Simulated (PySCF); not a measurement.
Gas-phase reaction: SiH2(NH2)2 + NH3 + 2 (CH3)3Si ⇌ 3 H3SiN(CH3)2

Method: PySCF energies plus ideal-gas RRHO corrections (1 bar). † marks an energy on the PBE0/def2-TZVP geometry and frequencies; other levels use their own. MP2 freezes the core. 6-31G* has spherical d functions here. Open shells (unrestricted): (CH3)3Si (multiplicity 2); the rest are closed-shell singlets. SiH2(NH2)2, (CH3)3Si: computed as isolated molecules; such fragments, hydroxides, amides, oligomers or adducts are transient or little studied in the gas. MP2 isn't extrapolated to the basis-set limit.

HF/6-31G* gives ΔH°(298 K) = 35 kJ.

**Question.** What do r2SCAN/def2-TZVP†, MP2/def2-SVP†, PBE/def2-SVP give?

**Answer.** r2SCAN/def2-TZVP†: 103 kJ; MP2/def2-SVP†: -8 kJ; PBE/def2-SVP: 6 kJ. For scale, ΔH°(298 K) is 35 kJ at this level, 47 kJ at ωB97M-V/def2-TZVP†, and runs from -604 to 103 kJ over the 19 levels computed († marks an energy on the PBE0/def2-TZVP geometry).
